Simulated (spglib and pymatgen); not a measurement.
# Sr$_{2}$MnRuO$_{6}$: a form to analyse

Consider the following.

```
CELL_PARAMETERS angstrom
     -2.74388     2.74388     4.19649
      2.74388    -2.74388     4.19649
      2.74388     2.74388    -4.19649
ATOMIC_POSITIONS crystal
  Sr 0.75000 0.25000 0.50000
  Sr 0.25000 0.75000 0.50000
  Mn 0.00000 0.00000 0.00000
  Ru 0.50000 0.50000 0.00000
  O  0.79881 0.70570 0.50451
  O  0.20119 0.29430 0.49549
  O  0.70570 0.20119 0.90689
  O  0.29430 0.79881 0.09311
  O  0.73404 0.73404 0.00000
  O  0.26596 0.26596 0.00000
```

Problem. Determine the space group and list the independent atoms.

Solution. Tetragonal, point group 4/m, Pearson symbol tI20; the primitive cell holds 10 atoms. Sites, in one of the equivalent choices of origin:

Space group I4/m (No. 87); a = b = 5.488 Å, c = 8.393 Å, α = β = γ = 90.00°

```json
[
 {"atom": "Sr", "site": "4d", "symmetry": "-4..", "x": "0.0000", "y": "0.5000", "z": "0.2500"},
 {"atom": "Mn", "site": "2a", "symmetry": "4/m..", "x": "0.0000", "y": "0.0000", "z": "0.0000"},
 {"atom": "Ru", "site": "2b", "symmetry": "4/m..", "x": "0.0000", "y": "0.0000", "z": "0.5000"},
 {"atom": "O", "site": "8h", "symmetry": "m..", "x": "0.2943", "y": "0.2012", "z": "0.0000"},
 {"atom": "O", "site": "4e", "symmetry": "4..", "x": "0.0000", "y": "0.0000", "z": "0.2660"}
]
```

The structure is the DFT-relaxed one (GGA, GGA+U or r2SCAN) of Materials Project entry mp-1218769. (spglib and pymatgen; tolerance 0.01 Å.)
